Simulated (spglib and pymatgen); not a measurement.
# Ba5Ru2Cl2O9: a form to analyse

Ba₅Ru₂Cl₂O₉: hexagonal, a = 5.8501 Å, b = 5.8501 Å, c = 25.0712 Å, α = 90.00°, β = 90.00°, γ = 120.00°.

### Question
Compute d for (111) and (2 -1 1) and their interplanar angle.

### Answer
d(111) = 2.905 Å, d(2 -1 1) = 2.905 Å, angle between normals 59.6°; both lie in the zone [2 1 -3].

### Question
Compute d for (233) and (311) and their interplanar angle.

### Answer
d(233) = 1.151 Å, d(311) = 1.403 Å, angle between normals 23.1°; both lie in the zone [0 1 -1].

### Question
Give the spacings of the planes (-2 3 0) and (133) and the angle between them.

### Answer
d(-2 3 0) = 1.915 Å, d(133) = 1.386 Å, angle between normals 55.3°; both lie in the zone [3 2 -3].

Coordinates from mp-556443 of the Materials Project (computed, not measured). Analysis: spglib and pymatgen, 0.01 Å.
